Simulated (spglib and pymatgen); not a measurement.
The cell below is in an arbitrary setting: basis, origin, orientation and order of atoms are not standard.

```
CELL_PARAMETERS angstrom
     -4.77656     4.77656     4.77656
      4.77656   -14.32970     4.77656
      4.77656     4.77656    -4.77656
ATOMIC_POSITIONS crystal
  Ce 0.45221 0.81337 0.33257
  Ce 0.01757 0.16849 0.54281
  Ce 0.01757 0.66849 0.54281
  Ce 0.80733 0.31337 0.47745
  Ce 0.80733 0.31337 0.97745
  Ce 0.95221 0.95825 0.97745
  Ce 0.45221 0.45825 0.47745
  Ce 0.95221 0.81337 0.33257
  Sb 0.43233 0.68837 0.83257
  Sb 0.30733 0.93837 0.20757
  Sb 0.43233 0.56337 0.20757
  Sb 0.68233 0.06337 0.95757
  Sb 0.68233 0.43837 0.83257
  Sb 0.30733 0.18837 0.95757
```

**Question.** Find the space group, the conventional cell and the occupied Wyckoff positions.

**Answer.** Cubic, point group -43m, Pearson symbol cI28; the primitive cell holds 14 atoms. Sites, in one of the equivalent choices of origin:

Space group I-43d (No. 220); a = b = c = 9.553 Å, α = β = γ = 90.00°

| atom | site | symmetry | x | y | z |
|---|---|---|---|---|---|
| Ce | 16c | .3. | 0.1776 | 0.1776 | 0.1776 |
| Sb | 12b | -4.. | 0.1250 | 0.5000 | 0.2500 |

Structure: Materials Project mp-20680, relaxed with DFT. By spglib and pymatgen, symprec 0.01 Å.
